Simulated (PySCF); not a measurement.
Stepwise substitution at one centre (Si F-Cl). Isolated molecules, 0 K electronic values unless said otherwise. Strings in code marks are SMILES.

The T1 excitation (TDA) from two functionals at the same geometries (PBE0-D3(BJ)/def2-TZVP), both in PySCF: PBE-D3(BJ)/def2-TZVP and PBE0-D3(BJ)/def2-TZVP. Excitations are Tamm–Dancoff values on a coarser integration grid. The basis has no diffuse functions, so Rydberg states are missing or too high.

```csv
species,PBE0-D3(BJ)/def2-TZVP (eV)
1 of 4 F replaced by Cl,8.58
2 of 4 F replaced by Cl (`F[Si](Cl)(Cl)F`),7.84
3 of 4 F replaced by Cl,7.35
```

Question: What does PBE-D3(BJ)/def2-TZVP give for each?

Answer: 
- 1 of 4 F replaced by Cl: 7.98
- 2 of 4 F replaced by Cl (`F[Si](Cl)(Cl)F`): 7.25
- 3 of 4 F replaced by Cl: 6.69
Over these rows, drawn at random from the members with no instability flagged (it was tested for open shells, ions and some series alone), PBE minus PBE0-D3(BJ): mean -0.62 eV, from -0.66 eV to -0.59 eV.
